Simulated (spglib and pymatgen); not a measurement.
Pr2NCl3: one structure

Space group Ibam (No. 72); a = 6.8704 Å, b = 13.6589 Å, c = 6.1792 Å, α = β = γ = 90.00°

| atom | site | symmetry | x | y | z |
|---|---|---|---|---|---|
| Pr | 8j | ..m | 0.3230 | 0.0933 | 0.0000 |
| N | 4b | 222 | 0.0000 | 0.5000 | 0.2500 |
| Cl | 4a | 222 | 0.0000 | 0.0000 | 0.2500 |
| Cl | 8j | ..m | 0.1803 | 0.2989 | 0.0000 |

Task: List the strongest reflections for Cu Kα radiation (λ = 1.54184 Å).

Result: Simulated powder pattern, Cu Kα, λ = 1.54184 Å (kinematic, ideal powder, no thermal factors, no anomalous dispersion; the 30 strongest lines at most, above 1 %, up to 2θ = 90°):

```
2θ (°)  d (Å)  I/Imax (%)    hkl
------  -----  ----------  -----
12.96   6.829          26  (020)
14.43   6.138          34  (110)
23.34   3.812         100  (121)
23.44   3.795         6.9  (130)
25.94   3.435          14  (200)
26.10   3.415         7.2  (040)
28.90   3.090          37  (002)
30.48   2.932         6.8  (211)
32.44   2.760          22  (112)
32.67   2.741          68  (141)
35.83   2.506          57  (231)
37.12   2.422         9.6  (240)
39.22   2.297          24  (202)
39.33   2.291          17  (042)
39.92   2.259          25  (310)
44.41   2.040          11  (161)
47.94   1.898         7.3  (260)
48.00   1.895          15  (123)
49.75   1.833          15  (062)
50.02   1.823          18  (312)
53.65   1.708          16  (143)
55.82   1.647          15  (233)
56.22   1.636          11  (271)
57.59   1.600          10  (181)
59.43   1.555          19  (431)
59.87   1.545         7.5  (004)
60.69   1.526          10  (352)
74.40   1.275         7.7  (314)
74.95   1.267         9.6  (433)
75.30   1.262         6.7  (471)
```

Structure: Materials Project mp-28969, relaxed with DFT. Analysis: spglib and pymatgen, 0.01 Å.
